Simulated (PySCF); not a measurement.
CH5AsBF, singlet, geometry from GFN2-xTB, with bond 4-2 at 1.4 times its length; CASSCF(4,6)+NEVPT2/6-31G in PySCF.

The PySCF input:
```python
from pyscf import gto, scf, mcscf, mrpt
import numpy

mol = gto.Mole()
mol.atom = '''
    B     0.747352    0.625618    0.093938
    As   -0.854611   -0.608163   -0.046395
    H    -0.109886   -1.631477   -0.855154
    H    -1.535838    0.311835   -1.805842
    F     0.509863    1.931490    0.055533
    C     2.241995    0.164873    0.294079
    H     2.823426    0.873260    0.881766
    H     2.730182    0.097653   -0.680112
    H     2.322132   -0.819776    0.753710
'''
mol.basis = '6-31g'
mol.charge = 0
mol.spin = 0
mol.verbose = 4
mol.build()

mf = scf.RHF(mol)
mf.kernel()
mc = mcscf.CASSCF(mf, 6, 4)
mc.fix_spin_(ss=0.0)
mc.kernel()
occ = numpy.linalg.eigvalsh(mc.fcisolver.make_rdm1(mc.ci, mc.ncas, mc.nelecas))[::-1]
ss = mc.fcisolver.spin_square(mc.ci, mc.ncas, mc.nelecas)[0]
print('natural occupations', occ.round(4), ' <S^2>', round(ss, 4))
e2 = mrpt.NEVPT(mc).kernel()
print('E(NEVPT2) = %.10f' % (mc.e_tot + e2))
```

It wrote (shortened):

```
PySCF version 2.14.0

[INPUT] verbose = 4
[INPUT] num. atoms = 9
[INPUT] num. electrons = 58
[INPUT] charge = 0
[INPUT] spin (= nelec alpha-beta = 2S) = 0
[INPUT] symmetry False subgroup None
[INPUT] Mole.unit = angstrom
[INPUT] Symbol           X                Y                Z      unit          X                Y                Z       unit  Magmom
[...]
nuclear repulsion = 229.376762112798
number of shells = 36
number of NR pGTOs = 176
number of NR cGTOs = 64
basis = 6-31g
ecp = {}

******** <class 'pyscf.scf.hf.RHF'> ********
method = RHF
initial guess = minao
damping factor = 0
level_shift factor = 0
DIIS = <class 'pyscf.scf.diis.CDIIS'>
diis_start_cycle = 1
diis_space = 8
diis_damp = 0
SCF conv_tol = 1e-09
SCF conv_tol_grad = None
SCF max_cycles = 50
direct_scf = True
direct_scf_tol = 1e-13
Set gradient conv threshold to 3.16228e-05
Initial guess from minao.
init E= -2398.10321452656
[...]
cycle= 1 E= -2398.61958461734  delta_E= -0.516  |g|= 0.479  |ddm|= 2.52
[...]
cycle= 2 E= -2398.67354829671  delta_E= -0.054  |g|= 0.279  |ddm|= 0.746
[...]
cycle= 3 E= -2398.68675654303  delta_E= -0.0132  |g|= 0.0442  |ddm|= 0.24
[...]
cycle= 4 E= -2398.68781367843  delta_E= -0.00106  |g|= 0.0102  |ddm|= 0.122
[...]
cycle= 5 E= -2398.68787002957  delta_E= -5.64e-05  |g|= 0.00366  |ddm|= 0.0296
[...]
cycle= 6 E= -2398.68787639782  delta_E= -6.37e-06  |g|= 0.000985  |ddm|= 0.00926
[...]
cycle= 7 E= -2398.68787732148  delta_E= -9.24e-07  |g|= 0.000268  |ddm|= 0.00377
[...]
cycle= 8 E= -2398.68787742326  delta_E= -1.02e-07  |g|= 7.19e-05  |ddm|= 0.00126
[...]
cycle= 9 E= -2398.6878774315  delta_E= -8.25e-09  |g|= 2.07e-05  |ddm|= 0.000351
[...]
cycle= 10 E= -2398.68787743213  delta_E= -6.27e-10  |g|= 6.93e-06  |ddm|= 9.76e-05
[...]
Extra cycle  E= -2398.68787743218  delta_E= -4.64e-11  |g|= 3.32e-06  |ddm|= 1.81e-05
converged SCF energy = -2398.68787743218

******** <class 'pyscf.mcscf.mc1step.CASSCF'> ********
CAS (2e+2e, 6o), ncore = 27, nvir = 31
max_cycle_macro = 50
max_cycle_micro = 4
conv_tol = 1e-07
conv_tol_grad = None
orbital rotation max_stepsize = 0.02
orbital rotation threshold for CI restart = 0.01
augmented hessian ah_max_cycle = 30
augmented hessian ah_conv_tol = 1e-12
augmented hessian ah_linear dependence = 1e-14
augmented hessian ah_level shift = 1e-08
augmented hessian ah_start_tol = 2.5
augmented hessian ah_start_cycle = 3
augmented hessian ah_grad_trust_region = 3
kf_trust_region = 3
kf_interval = 4
ci_response_space = 4
[...]
CASCI E = -2398.71141565500  S^2 = 0.0000000
CASSCF energy = -2398.73853332432
CASCI E = -2398.73853332432  E(CI) = -3.72483869810003  S^2 = 0.0000000
[...]
0 B 3s          -0.14296
0 B 2px         -0.40748
0 B 2py          0.52314
0 B 2pz          0.15527
0 B 3px         -0.24022
0 B 3py          0.22512
0 B 3pz         -0.07154
1 As 1s          0.00011
1 As 2s          0.00040
1 As 3s          0.00137
1 As 4s          0.12253
1 As 5s         -0.09860
1 As 2px        -0.00009
1 As 2py         0.00012
1 As 2pz         0.00013
1 As 3px         0.00036
1 As 3py        -0.00075
1 As 3pz        -0.00053
1 As 4px        -0.05314
1 As 4py         0.09643
1 As 4pz         0.08522
1 As 5px         0.05810
1 As 5py        -0.14207
1 As 5pz        -0.02632
1 As 3dxy       -0.00150
1 As 3dyz       -0.00528
1 As 3dz^2       0.00187
1 As 3dxz        0.00255
1 As 3dx2-y2     0.01476
1 As 4dxy        0.02138
1 As 4dyz        0.00563
1 As 4dz^2      -0.00487
1 As 4dxz       -0.00818
1 As 4dx2-y2    -0.10063
2 H 1s           0.26072
2 H 2s           0.02011
3 H 1s           0.01075
3 H 2s           0.00510
4 F 1s          -0.00030
4 F 2s          -0.19800
4 F 3s          -0.18196
4 F 2px          0.04380
4 F 2py          0.20555
4 F 2pz         -0.06049
4 F 3px         -0.01526
4 F 3py          0.05774
4 F 3pz         -0.03407
5 C 1s          -0.00010
5 C 2s           0.19940
5 C 3s           0.12374
5 C 2px         -0.21803
5 C 2py          0.06117
5 C 2pz         -0.04314
5 C 3px         -0.09597
5 C 3py          0.03709
5 C 3pz         -0.02427
6 H 1s          -0.06957
6 H 2s          -0.00334
7 H 1s           0.02654
7 H 2s           0.02787
8 H 1s           0.03663
8 H 2s           0.00631
<CAS-nat-orb|mo-hf>  28     28      -0.46050187
<CAS-nat-orb|mo-hf>  28     29       0.59910803
<CAS-nat-orb|mo-hf>  29     28       0.81031506
<CAS-nat-orb|mo-hf>  29     29       0.54671078
<CAS-nat-orb|mo-hf>  30     30       0.92579110
<CAS-nat-orb|mo-hf>  31     32       0.43682936
<CAS-nat-orb|mo-hf>  31     33       0.48940254
<CAS-nat-orb|mo-hf>  32     31       0.68079443
<CAS-nat-orb|mo-hf>  32     32       0.49269507
<CAS-nat-orb|mo-hf>  33     35      -0.53266062
<CAS-nat-orb|mo-hf>  33     37      -0.45402823
<CAS-nat-orb|mo-hf>  33     40      -0.43993404
Sr    (-1)',   E = -0.00134680452512
Si    (+1)',   E = -0.00492938342159
Sijrs (0)  ,   E = -0.37394302169207
Sijr  (+1) ,   E = -0.05363314667099
Srsi  (-1) ,   E = -0.00925539549411
Srs   (-2) ,   E = -0.00185862643427
Sij   (+2) ,   E = -0.00718020909777
Sir   (0)' ,   E = -0.01905854497143
Nevpt2 Energy = -0.471205132307351
E(NEVPT2) = -2399.2097384566
```
